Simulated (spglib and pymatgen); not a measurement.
KRb₂TlF₆ structure problem

A powder of KRb2TlF6 is cubic.

Simulated powder pattern, Cu Kα, λ = 1.54184 Å (kinematic, ideal powder, no thermal factors, no anomalous dispersion; the 18 strongest lines at most, above 1 %, up to 2θ = 90°):

```csv
2θ (°),I/Imax (%)
16.54,43
19.13,10
27.18,100
31.98,23
38.81,38
42.46,8.9
43.61,4.4
48.03,42
51.14,11
56.06,24
58.87,10
63.39,19
70.27,7.8
72.77,5.9
76.87,22
79.29,5.6
83.29,3.6
89.63,12
```

### Question
Index the lines and give the lattice centring and cell parameters.

### Answer
With 1/d² = (h² + k² + l²)/a², the values of sin²θ stand in the ratios 3 : 4 : 8 : 11 : 16 : 19 : 20 : 24 : 27 : 32 : 35 : 40 : 48 : 51 : 56 : 59 : 64 : 72. Centring F, a = 9.281 Å, b = 9.281 Å, c = 9.281 Å, α = 90.00°, β = 90.00°, γ = 90.00°. Lines: 16.54° (111), 19.13° (200), 27.18° (220), 31.98° (311), 38.81° (400), 42.46° (331), 43.61° (420), 48.03° (422), 51.14° (511)+(333), 56.06° (440), 58.87° (531), 63.39° (620), 70.27° (444), 72.77° (551)+(711), 76.87° (642), 79.29° (731)+(553), 83.29° (800), 89.63° (822)+(660). The structure behind the pattern has space group Fm-3m (No. 225); the lines alone need not fix it.

The structure is the DFT-relaxed one (GGA, GGA+U or r2SCAN) of Materials Project entry mp-1113872. Worked out with spglib and pymatgen to 0.01 Å.
